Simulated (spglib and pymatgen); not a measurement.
## Sb2Te4Pb in R-3m

Space group R-3m, hexagonal axes (No. 166); a = b = 4.3863 Å, c = 43.1880 Å, α = β = 90.00°, γ = 120.00°

```tsv
atom	site	symmetry	x	y	z
Sb	6c	3m	0.0000	0.0000	0.4249
Te	6c	3m	0.0000	0.0000	0.2870
Te	6c	3m	0.0000	0.0000	0.1295
Pb	3a	-3m	0.0000	0.0000	0.0000
```

**Question.** What layers does a cut along (110) meet, and what is the surface unit cell?

**Answer.** Surface mesh 7.597 Å × 14.617 Å, angle 100.0°, area 109.37 Å². The stacking repeats (up to a lateral shift) every 2.193 Å. Layers (atoms within 0.1 Å grouped), per mesh:

```tsv
layer	height (Å)	atoms	gap to next (Å)
1	0.00	Pb Sb2 Te4	2.19
```

Structure: Materials Project mp-31507, relaxed with DFT. Worked out with spglib and pymatgen to 0.01 Å.
